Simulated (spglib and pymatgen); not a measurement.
# NdCO₄ structure problem

The cell below is in an arbitrary setting: basis, origin, orientation and order of atoms are not standard.

```cif
data_C4Nd4O16
_chemical_formula_sum 'C4 Nd4 O16'
_space_group_name_H-M_alt 'P 1'
_space_group_IT_number 1
_cell_length_a 8.88970
_cell_length_b 12.26780
_cell_length_c 11.20720
_cell_angle_alpha 97.247
_cell_angle_beta 57.091
_cell_angle_gamma 43.561
loop_
_space_group_symop_operation_xyz
  'x, y, z'
loop_
_atom_site_label
_atom_site_type_symbol
_atom_site_fract_x
_atom_site_fract_y
_atom_site_fract_z
_atom_site_occupancy
C1 C 0.73380 0.48591 0.46782 1
C2 C 0.37440 0.84531 0.96782 1
C3 C 0.12730 0.59241 0.07432 1
C4 C 0.76790 0.95181 0.57432 1
Nd1 Nd 0.06279 0.65692 0.62562 1
Nd2 Nd 0.77189 0.44782 0.91652 1
Nd3 Nd 0.43891 0.78080 0.41652 1
Nd4 Nd 0.72981 0.98990 0.12562 1
O1 O 0.56534 0.92914 0.34522 1
O2 O 0.38785 0.83186 0.23416 1
O3 O 0.03544 0.95904 0.14738 1
O4 O 0.26318 0.73130 0.64738 1
O5 O 0.23852 0.70642 0.39476 1
O6 O 0.33760 0.15688 0.84522 1
O7 O 0.46626 0.47868 0.89476 1
O8 O 0.93636 0.50858 0.69692 1
O9 O 0.11385 0.60586 0.80798 1
O10 O 0.76164 0.45807 0.56585 1
O11 O 0.16410 0.28084 0.19692 1
O12 O 0.74006 0.97965 0.47629 1
O13 O 0.18767 0.03204 0.73416 1
O14 O 0.35120 0.36851 0.97629 1
O15 O 0.31403 0.40568 0.30798 1
O16 O 0.15050 0.06921 0.06585 1
```

### Question
Reduce this cell to its standard setting and name the space group.

### Answer
Orthorhombic, point group mmm, Pearson symbol oP24; the primitive cell holds 24 atoms. Sites, in one of the equivalent choices of origin:

Space group Pnma (No. 62); a = 7.357 Å, b = 4.990 Å, c = 8.454 Å, α = β = γ = 90.00°

| atom | site | symmetry | x | y | z |
|---|---|---|---|---|---|
| Nd | 4c | .m. | 0.1455 | 0.7500 | 0.1665 |
| C | 4c | .m. | 0.3033 | 0.2500 | 0.3203 |
| O | 4c | .m. | 0.0369 | 0.2500 | 0.6001 |
| O | 4c | .m. | 0.2052 | 0.2500 | 0.1944 |
| O | 8d | 1 | 0.3489 | 0.0248 | 0.3861 |

Structure: Materials Project mp-1191793, relaxed with DFT. (spglib and pymatgen; tolerance 0.01 Å.)
